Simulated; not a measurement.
HCl5Si2, charge +1, doublet, geometry from GFN2-xTB (a state made from the parent by changing its charge; the spin is typed, not shown lowest); the program with PBE/pcseg-1.

The input:
Input for the program:
```yaml
crystal:
  periodic: [false, false, false]
  atoms:
    - {symbol: Cl, position_ang: [1.79177327, -1.98494557, 0.64278414]}
    - {symbol: Si, position_ang: [1.58922965, -0.26487060, -0.29501279]}
    - {symbol: Cl, position_ang: [2.33530489, 1.32988122, 0.58775980]}
    - {symbol: Si, position_ang: [-1.11758179, 0.17903862, -0.23807419]}
    - {symbol: Cl, position_ang: [-1.51182943, 0.23555507, 1.70289025]}
    - {symbol: Cl, position_ang: [-1.28285280, 1.90810671, -1.18913564]}
    - {symbol: Cl, position_ang: [-1.82382338, -1.39935627, -1.20312081]}
    - {symbol: H, position_ang: [1.75119653, -0.31545246, -1.73680415]}
basis:
  gaussian:
    orbitals: pcseg-1.json
hamiltonian:
  xc: pbe
total_charge: 1
magnetization: {spin_polarized: true, initial_magnetization: 1}
```
The basis file holds pcseg-1 in the JSON format of the Basis Set Exchange.

What the program printed (banner, timings and long lists left out):

```
Functional definition: PBE
1481 factors; their error is unknown
mean field evaluation 1: about -78343.1625 eV, gradient 2.1e1 eV
mean field evaluation 2: about -78343.5894 eV, gradient 2.0e1 eV
mean field evaluation 4: about -78345.8529 eV, gradient 8.0e-1 eV
mean field evaluation 8: about -78345.7167 eV, gradient 9.0e-2 eV
mean field evaluation 16: about -78345.7167 eV, gradient 4.0e-5 eV
mean field -78345.71671784 eV, -2879.1519847464 hartree, gradient 4.0e-5 eV, S^2 0.750819; 1 other end points of the search recorded, 0 dependent functions left out
reference -78345.71676454 eV, -2879.1519864628 hartree; 57, 56 occupied and 74, 75 virtual orbitals, 1481 factors
Total energy: -78345.71676454 eV, -2879.1519864628 hartree
```
